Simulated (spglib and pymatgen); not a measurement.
# Sr2FeCuSO3 in P4/nmm

Space group P4/nmm, origin choice 1 (No. 129); a = 3.9519 Å, b = 3.9519 Å, c = 15.7504 Å, α = 90.00°, β = 90.00°, γ = 90.00°

```tsv
atom	site	symmetry	x	y	z
Sr	2c	4mm	0.0000	0.5000	0.1842
Sr	2c	4mm	0.0000	0.5000	0.4123
Fe	2c	4mm	0.5000	0.0000	0.3096
Cu	2a	-4m2	0.0000	0.0000	0.0000
S	2c	4mm	0.5000	0.0000	0.0897
O	4f	2mm.	0.0000	0.0000	0.2883
O	2c	4mm	0.5000	0.0000	0.4321
```

**Question.** Do the factor-group analysis of the Γ-point phonons.

**Answer.** Point group 4/mmm, 16 atoms in the primitive cell, 48 modes. Γ = 6A1g + 2B1g + 8Eg + 7A2u + B2u + 8Eu. Acoustic: A2u + Eu. IR active: 6A2u + 7Eu. Raman active: 6A1g + 2B1g + 8Eg. Silent: B2u. (Labels as in phonopy's character tables, standard setting.)

The structure is the DFT-relaxed one (GGA, GGA+U or r2SCAN) of Materials Project entry mp-505312. By spglib and pymatgen, symprec 0.01 Å.
